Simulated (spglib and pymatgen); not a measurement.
Sr(GaAs)2: a form to analyse

```xyz
20
Lattice="9.6221 0.0000 0.0000 0.0000 4.0614 0.0000 -1.3001 0.0000 12.5010" Properties=species:S:1:pos:R:3 pbc="T T T"
Sr     4.8111     0.0000     0.0000
Sr    -0.6500     0.0000     6.2505
Sr     0.9346     2.0307     9.6932
Sr     7.3874     2.0307     2.8077
Ga     6.8627     2.0307     8.4544
Ga     1.4593     2.0307     4.0466
Ga     3.1306     0.0000     6.9155
Ga     5.1914     0.0000     5.5854
Ga     4.8321     2.0307     9.7533
Ga     3.4900     2.0307     2.7477
Ga     7.3698     0.0000    11.7109
Ga     0.9522     0.0000     0.7901
As     8.1561     0.0000     9.2857
As     0.1660     0.0000     3.2152
As     3.3600     0.0000     9.4195
As     4.9621     0.0000     3.0815
As     6.6529     2.0307     5.9567
As     1.6691     2.0307     6.5443
As     5.8741     2.0307    12.0759
As     2.4479     2.0307     0.4250
```

Find the space group, the conventional cell and the occupied Wyckoff positions.

Monoclinic, point group 2/m, Pearson symbol mP20; the primitive cell holds 20 atoms. Sites, in one of the equivalent choices of origin:

Space group P2/m (No. 10); a = 9.6221 Å, b = 4.0614 Å, c = 12.5684 Å, α = γ = 90.00°, β = 95.94°

```json
[
 {"atom": "Sr", "site": "1d", "symmetry": "2/m", "x": "0.5000", "y": "0.0000", "z": "0.0000"},
 {"atom": "Sr", "site": "1c", "symmetry": "2/m", "x": "0.0000", "y": "0.0000", "z": "0.5000"},
 {"atom": "Sr", "site": "2n", "symmetry": "m", "x": "0.2019", "y": "0.5000", "z": "0.7754"},
 {"atom": "Ga", "site": "2n", "symmetry": "m", "x": "0.1954", "y": "0.5000", "z": "0.3237"},
 {"atom": "Ga", "site": "2m", "symmetry": "m", "x": "0.4001", "y": "0.0000", "z": "0.5532"},
 {"atom": "Ga", "site": "2n", "symmetry": "m", "x": "0.3924", "y": "0.5000", "z": "0.2198"},
 {"atom": "Ga", "site": "2m", "symmetry": "m", "x": "0.1075", "y": "0.0000", "z": "0.0632"},
 {"atom": "As", "site": "2m", "symmetry": "m", "x": "0.0520", "y": "0.0000", "z": "0.2572"},
 {"atom": "As", "site": "2m", "symmetry": "m", "x": "0.5490", "y": "0.0000", "z": "0.2465"},
 {"atom": "As", "site": "2n", "symmetry": "m", "x": "0.2442", "y": "0.5000", "z": "0.5235"},
 {"atom": "As", "site": "2n", "symmetry": "m", "x": "0.2590", "y": "0.5000", "z": "0.0340"}
]
```

Coordinates from mp-972120 of the Materials Project (computed, not measured). (spglib and pymatgen; tolerance 0.01 Å.)
